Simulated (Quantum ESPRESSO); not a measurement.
# Quadrupole interaction in Rb2NaBiBr6 (changed cell)

```
CELL_PARAMETERS angstrom
      0.00000     5.83633     5.66297
      5.83633     0.00000     5.66297
      5.83633     5.83633     0.00000
ATOMIC_POSITIONS crystal
  Rb 0.75000 0.75000 0.75000
  Rb 0.25000 0.25000 0.25000
  Na 0.50000 0.50000 0.50000
  Bi 0.00000 0.00000 0.00000
  Br 0.75382 0.24618 0.24618
  Br 0.24618 0.75382 0.75382
  Br 0.24618 0.75382 0.24618
  Br 0.75382 0.24618 0.75382
  Br 0.25073 0.25073 0.74927
  Br 0.74927 0.74927 0.25073
```
The cell was made here from a computed Materials Project entry: strained by -2 % along the cube axis and by +1 % across it, atoms relaxed (PBE without dispersion, pw.x of a modified build of Quantum ESPRESSO, symmetry kept). The parent is Rb2NaBiBr6 in Fm-3m; whether this form has been observed was not checked. Stability against distortions was not tested.

Convention: |Vzz| is the largest principal value, η_Q = (Vxx − Vyy)/Vzz, |C_Q| = |eQVzz/h|. Cores are frozen. Against all-electron runs on small test molecules, this scheme's |Vzz| missed by −5 % on Br. Na, Bi had no test against all-electron runs. Spin–orbit coupling is left out, a limit on Bi.

Quadrupole moments taken as inputs (sizes, barn, from the tables of PySCF and pymatgen): ⁸⁵Rb 0.276, ²³Na 0.104, ²⁰⁹Bi 0.516, ⁷⁹Br 0.313.

**Question.** What do the calculations give at each independent site (field gradients by PBE PAW (JTH datasets; density from pw.x of Quantum ESPRESSO, gradients reconstructed from it by a script), 30 Ha, k-mesh 4×4×4 through Γ)?

**Answer.** 
```
site                    site symmetry  Vzz (a.u.)   η_Q       ∣C_Q∣ (MHz)
----------------------  -------------  ----------  ----  ----------------
Rb (atoms 1, 2)                  -4m2  under 0.02     –  under 1.3 (⁸⁵Rb)
Na (atom 3)                     4/mmm      -0.038  0.00       0.94 (²³Na)
Bi (atom 4)                     4/mmm      -0.183  0.00      22.1 (²⁰⁹Bi)
Br1 (atoms 5, 6, 7, 8)            m2m       2.240  0.05        165 (⁷⁹Br)
Br2 (atoms 9, 10)                 4mm       2.233  0.00        164 (⁷⁹Br)
```
